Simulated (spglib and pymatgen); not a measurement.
**Ho$_{6}$Mn$_{23}$ structure problem**

Space group Fm-3m (No. 225); a = b = c = 12.030 Å, α = β = γ = 90.00°

| atom | site | symmetry | x | y | z |
|---|---|---|---|---|---|
| Ho | 24e | 4m.m | 0.0000 | 0.0000 | 0.2043 |
| Mn | 32f | .3m | 0.1771 | 0.1771 | 0.1771 |
| Mn | 24d | m.mm | 0.0000 | 0.2500 | 0.2500 |
| Mn | 32f | .3m | 0.3782 | 0.3782 | 0.3782 |
| Mn | 4b | m-3m | 0.5000 | 0.5000 | 0.5000 |

Primitive lattice vectors (Å):
```
0.0000  6.0148  6.0148
6.0148  0.0000  6.0148
6.0148  6.0148  0.0000
```

Q: Give the reciprocal lattice vectors (with 2π) and the volume of the Brillouin zone.

A: rows in 1/Å:
```
-0.5223   0.5223   0.5223
 0.5223  -0.5223   0.5223
 0.5223   0.5223  -0.5223
```

Zone volume 0.5700 Å⁻³.

Q: Reduce the Γ-centred 8×8×8 Monkhorst–Pack mesh by symmetry and time reversal: how many points are left?

A: 29 of 512.

Q: Give a standard band path and its points in this reciprocal basis.

A: One answer among several that fit: the path of Hinuma et al. (seekpath, lattice type cF2): Γ–X, X–U, K–Γ, Γ–L, L–W, W–X.

```
point      k1      k2      k3
-----  ------  ------  ------
Γ      0.0000  0.0000  0.0000
X      0.5000  0.0000  0.5000
U      0.6250  0.2500  0.6250
K      0.3750  0.3750  0.7500
L      0.5000  0.5000  0.5000
W      0.5000  0.2500  0.7500
```

The structure is the DFT-relaxed one (GGA, GGA+U or r2SCAN) of Materials Project entry mp-669648. By spglib and pymatgen, symprec 0.01 Å.
